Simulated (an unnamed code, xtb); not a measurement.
One start, two levels: [Al(Me)3(OH2)]+, ligands placed rigidly round Al1: trigonal monopyramidal.

```xyz
16

Al    -0.0487    -0.4405    -0.3894
C      0.5728     0.8770     0.9974
H      0.5238     1.8943     0.5948
H      1.6174     0.7338     1.2966
H     -0.0119     0.9019     1.9260
C     -0.1546     1.0354    -1.7442
H     -0.8933     1.8129    -1.5124
H     -0.4350     0.6507    -2.7301
H      0.8001     1.5535    -1.8887
C     -1.6486    -0.8800     0.7452
H     -2.4941    -0.1883     0.6361
H     -1.4314    -0.9360     1.8176
H     -2.0446    -1.8648     0.4767
O      1.6386    -1.4684    -0.1691
H      1.8973    -2.2067    -0.7257
H      2.1122    -1.4746     0.6691
```
Charge +1, spin multiplicity 2.

With GFN2-xTB as run in xtb the first stationary point (minimum) lies 26.7 kcal/mol below the start; the intended bonds are there, in a shape that is four-coordinate with largest angles of 126° and 112°; point group Cs.

### Question
What does PBE0/def2-TZVP, unrestricted (unnamed code) give from the same start?

### Answer
The same connectivity: the first stationary point (minimum) lies 32.1 kcal/mol below the start; the intended bonds are there, in a shape that is four-coordinate with largest angles of 140° and 104°; point group Cs.
Bond lengths (Å): Al1–C2 2.320, Al1–C6 1.936, Al1–C10 1.936, Al1–O14 1.931, C2–H3 1.086, C2–H4 1.086, C2–H5 1.085, C6–H7 1.093, C6–H8 1.096, C6–H9 1.093, C10–H11 1.093, C10–H12 1.093, C10–H13 1.096, O14–H15 0.966 (the first ones only); angles (°): C2–Al1–C6 100.7, C2–Al1–C10 100.7, C2–Al1–O14 100.3, C6–Al1–C10 140.1, C6–Al1–O14 104.4, C10–Al1–O14 104.4, Al1–C2–H3 96.5, Al1–C2–H4 99.5, Al1–C2–H5 99.5, H3–C2–H4 117.5, H3–C2–H5 117.5, H4–C2–H5 118.5, Al1–C6–H7 110.9, Al1–C6–H8 109.1 (the first ones only). GFN2-xTB: This xTB method has no spin polarisation; the multiplicity only sets the occupations.
PBE0: <S²> = 0.75. Bonds are judged by distance (1.2 times the sum of covalent radii, 1.32 for bridging hydrogen, 1.5 where pieces are held stiffly; atoms across a flat four-ring of two O, N, S or halogen bridges, and doubly bridged s-block atoms, are not joined).
